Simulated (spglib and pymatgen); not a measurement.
Simulated powder pattern, Fe Kα, λ = 1.93735 Å (kinematic, ideal powder, no thermal factors, no anomalous dispersion; the 14 strongest lines at most, above 1 %, up to 2θ = 90°):

```
2θ (°)  I/Imax (%)
------  ----------
20.78           10
28.55           25
41.56           41
42.29           11
43.59          100
54.65           45
58.05           18
60.78           19
62.80          6.4
70.92           18
71.43          9.9
78.24           14
80.95           15
86.17           15
```

To which candidate does the pattern belong?
A) NdGa2Pt3, P6/mmm (No. 191), a = b = 5.5844 Å, c = 3.9943 Å, α = β = 90.00°, γ = 120.00°
B) GaPPt5, P4/mmm (No. 123), a = b = 3.9176 Å, c = 6.8846 Å, α = β = γ = 90.00°
C) PrMgPt, P-62m (No. 189), a = b = 7.5851 Å, c = 4.1418 Å, α = β = 90.00°, γ = 120.00°
D) PrGa3Pt, I-4m2 (No. 119), a = b = 4.2208 Å, c = 10.7424 Å, α = β = γ = 90.00°

D, PrGa3Pt, I-4m2 (No. 119), a = b = 4.2208 Å, c = 10.7424 Å, α = β = γ = 90.00°

Other candidates: NdGa2Pt3, DFT-relaxed, Materials Project mp-1220219; GaPPt5, DFT-relaxed, Materials Project mp-1025270; PrMgPt, DFT-relaxed, Materials Project mp-16644.

Structure: Materials Project mp-1219973, relaxed with DFT. Analysis: spglib and pymatgen, 0.01 Å.
